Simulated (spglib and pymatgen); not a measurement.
# CsNaGe2: one structure

Space group P2₁/c (No. 14); a = 8.544 Å, b = 9.726 Å, c = 13.335 Å, α = γ = 90.00°, β = 111.34°

```csv
atom,site,symmetry,x,y,z
Cs,4e,1,0.5083,0.0192,0.2779
Cs,4e,1,0.6539,0.2040,0.0344
Na,4e,1,0.0542,0.3993,0.1037
Na,4e,1,0.0502,0.0359,0.1857
Ge,4e,1,0.2337,0.0982,0.4410
Ge,4e,1,0.1866,0.1649,0.0110
Ge,4e,1,0.2148,0.3104,0.3288
Ge,4e,1,0.0556,0.7226,0.1458
```

Q: List the spots of the zero-order Laue zone for the beam along [210].

A: one of each Friedel pair, out to 0.50 1/Å (kinematic intensities, thin crystal, no double diffraction; above 0.5 % of the strongest):

```json
[
 {"hkl": "002", "g (1/Å)": "0.161", "d (Å)": "6.210", "I (%)": "7.2"},
 {"hkl": "1 -2 0", "g (1/Å)": "0.241", "d (Å)": "4.150", "I (%)": "30"},
 {"hkl": "1 -2 -2", "g (1/Å)": "0.263", "d (Å)": "3.799", "I (%)": "100"},
 {"hkl": "1 -2 1", "g (1/Å)": "0.268", "d (Å)": "3.729", "I (%)": "10"},
 {"hkl": "1 -2 -3", "g (1/Å)": "0.307", "d (Å)": "3.256", "I (%)": "8.5"},
 {"hkl": "1 -2 2", "g (1/Å)": "0.314", "d (Å)": "3.183", "I (%)": "24"},
 {"hkl": "004", "g (1/Å)": "0.322", "d (Å)": "3.105", "I (%)": "31"},
 {"hkl": "1 -2 -4", "g (1/Å)": "0.364", "d (Å)": "2.749", "I (%)": "1.2"},
 {"hkl": "1 -2 3", "g (1/Å)": "0.372", "d (Å)": "2.687", "I (%)": "9.4"},
 {"hkl": "1 -2 -5", "g (1/Å)": "0.428", "d (Å)": "2.336", "I (%)": "24"},
 {"hkl": "2 -4 -1", "g (1/Å)": "0.473", "d (Å)": "2.113", "I (%)": "27"},
 {"hkl": "2 -4 -2", "g (1/Å)": "0.478", "d (Å)": "2.091", "I (%)": "0.9"},
 {"hkl": "2 -4 0", "g (1/Å)": "0.482", "d (Å)": "2.075", "I (%)": "40"},
 {"hkl": "006", "g (1/Å)": "0.483", "d (Å)": "2.070", "I (%)": "12"},
 {"hkl": "1 -2 -6", "g (1/Å)": "0.497", "d (Å)": "2.011", "I (%)": "9.5"},
 {"hkl": "2 -4 1", "g (1/Å)": "0.504", "d (Å)": "1.986", "I (%)": "39"}
]
```

Structure: Materials Project mp-29566, relaxed with DFT. Worked out with spglib and pymatgen to 0.01 Å.
